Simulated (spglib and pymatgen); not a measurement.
```cif
data_F24Rb12Tl4
_chemical_formula_sum 'Rb12 Tl4 F24'
_space_group_name_H-M_alt 'Fm-3m'
_space_group_IT_number 225
_space_group_name_Hall '-F 4 2 3'
_cell_length_a 9.50052
_cell_length_b 9.50052
_cell_length_c 9.50052
_cell_angle_alpha 90.000
_cell_angle_beta 90.000
_cell_angle_gamma 90.000
loop_
_atom_site_label
_atom_site_type_symbol
_atom_site_symmetry_multiplicity
_atom_site_Wyckoff_symbol
_atom_site_fract_x
_atom_site_fract_y
_atom_site_fract_z
_atom_site_occupancy
Rb1 Rb 8 c 0.25000 0.25000 0.25000 1
Rb2 Rb 4 b 0.50000 0.50000 0.50000 1
Tl1 Tl 4 a 0.00000 0.00000 0.00000 1
F1 F 24 e 0.00000 0.00000 0.22740 1
```

Q: List the strongest reflections for neutron radiation (λ = 1.5401 Å).

A: Simulated powder pattern, neutron, λ = 1.5401 Å (kinematic, ideal powder, no thermal factors, coherent scattering alone; the 30 strongest lines at most, above 1 %, up to 2θ = 90°):

| 2θ (°) | I/Imax (%) | hkl |
|---|---|---|
| 16.14 | 7.4 | (111) |
| 18.66 | 18 | (200) |
| 26.51 | 39 | (220) |
| 32.61 | 43 | (222) |
| 37.84 | 100 | (400) |
| 41.38 | 3.2 | (331) |
| 42.51 | 11 | (420) |
| 46.79 | 23 | (422) |
| 49.82 | 13 | (511)+(333) |
| 54.58 | 100 | (440) |
| 57.31 | 3.6 | (531) |
| 58.20 | 8.4 | (442)+(600) |
| 61.68 | 24 | (620) |
| 65.05 | 32 | (622) |
| 68.33 | 45 | (444) |
| 70.74 | 13 | (551)+(711) |
| 71.53 | 8.4 | (640) |
| 74.68 | 32 | (642) |
| 77.01 | 13 | (731)+(553) |
| 80.85 | 26 | (800) |
| 83.13 | 9.1 | (733) |
| 83.88 | 6.9 | (644)+(820) |
| 86.91 | 16 | (660)+(822) |
| 89.17 | 5.6 | (555)+(751) |
| 89.92 | 17 | (662) |

Coordinates from mp-1113916 of the Materials Project (computed, not measured). By spglib and pymatgen, symprec 0.01 Å.
